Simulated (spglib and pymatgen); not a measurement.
Space group P6₃/mmc (No. 194); a = b = 8.4792 Å, c = 21.3438 Å, α = β = 90.00°, γ = 120.00°

```tsv
atom	site	symmetry	x	y	z
Cs	4f	3m.	0.6667	0.3333	0.0766
Cs	2b	-6m2	0.0000	0.0000	0.2500
Sb	4f	3m.	0.3333	0.6667	0.1566
I	12k	.m.	0.1670	0.3340	0.0830
I	6h	mm2	0.5036	0.0072	0.2500
```

Q: Which reflections appear in the electron diffraction pattern down [101]?

A: one of each Friedel pair, out to 0.58 1/Å (kinematic intensities, thin crystal, no double diffraction; above 0.5 % of the strongest):

```tsv
hkl	g (1/Å)	d (Å)	I (%)
010	0.136	7.343	4.8
1 0 -1	0.144	6.944	6.7
1 -1 -1	0.144	6.944	6.7
2 -1 -2	0.254	3.940	1.2
020	0.272	3.672	2.9
2 0 -2	0.288	3.472	100
2 -2 -2	0.288	3.472	100
1 2 -1	0.363	2.752	5.4
1 -3 -1	0.363	2.752	5.4
030	0.409	2.448	7.6
1 3 -1	0.493	2.027	2.2
1 -4 -1	0.493	2.027	2.2
4 -2 -4	0.508	1.970	1.2
040	0.545	1.836	1.0
4 0 -4	0.576	1.736	41
4 -4 -4	0.576	1.736	41
```

Structure: Materials Project mp-23029, relaxed with DFT. By spglib and pymatgen, symprec 0.01 Å.
